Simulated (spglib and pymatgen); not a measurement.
**DyAgGe structure problem**

The cell below is in an arbitrary setting: basis, origin, orientation and order of atoms are not standard.

```
DyAgGe
1.0
   -0.03768     6.93464     4.49234
    2.96617    -2.91321     0.59534
   -0.88056     3.65475    -7.35793
Ag Dy Ge
3 3 3
Direct
  0.74363   0.60920   0.74229
  0.99436   0.60920   0.49156
  0.24509   0.36139   0.99302
  0.40987   0.77544   0.74229
  0.57885   0.52891   0.32678
  0.99436   0.77544   0.15780
  0.99436   0.35993   0.74229
  0.32769   0.85993   0.40896
  0.66102   0.85993   0.07562
```

Problem. What is the symmetry of this crystal? Give space group, standard cell and sites.

Solution. Hexagonal, point group -6m2, Pearson symbol hP9; the primitive cell holds 9 atoms. Sites, in one of the equivalent choices of origin:

Space group P-62m (No. 189); a = b = 7.116 Å, c = 4.200 Å, α = β = 90.00°, γ = 120.00°

```json
[
 {"atom": "Dy", "site": "3f", "symmetry": "m2m", "x": "0.0000", "y": "0.5845", "z": "0.0000"},
 {"atom": "Ag", "site": "3g", "symmetry": "m2m", "x": "0.7493", "y": "0.7493", "z": "0.5000"},
 {"atom": "Ge", "site": "1a", "symmetry": "-62m", "x": "0.0000", "y": "0.0000", "z": "0.0000"},
 {"atom": "Ge", "site": "2d", "symmetry": "-6..", "x": "0.3333", "y": "0.6667", "z": "0.5000"}
]
```

Coordinates from mp-567574 of the Materials Project (computed, not measured). Analysis: spglib and pymatgen, 0.01 Å.
